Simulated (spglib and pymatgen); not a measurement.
Space group P6/mmm (No. 191); a = b = 5.0200 Å, c = 3.7197 Å, α = β = 90.00°, γ = 120.00°

| atom | site | symmetry | x | y | z |
|---|---|---|---|---|---|
| Eu | 1a | 6/mmm | 0.0000 | 0.0000 | 0.0000 |
| Hg | 2d | -6m2 | 0.3333 | 0.6667 | 0.5000 |

In the conventional cell, repeated periodically, the Hg atom at (0.3333, 0.6667, 0.5000) of the first cell is removed; no atom relaxes.

Task: What space group results, and how do the sites split?

Result: Hexagonal, point group -6m2 (order 12, from 24), Pearson symbol hP2. Sites in one of the equivalent settings:

Space group P-6m2 (No. 187); a = 5.0200 Å, b = 5.0200 Å, c = 3.7197 Å, α = 90.00°, β = 90.00°, γ = 120.00°

| atom | site | symmetry | x | y | z |
|---|---|---|---|---|---|
| Eu | 1a | -6m2 | 0.0000 | 0.0000 | 0.0000 |
| Hg | 1f | -6m2 | 0.6667 | 0.3333 | 0.5000 |

The structure is the DFT-relaxed one (GGA, GGA+U or r2SCAN) of Materials Project entry mp-20719. Analysis: spglib and pymatgen, 0.01 Å.
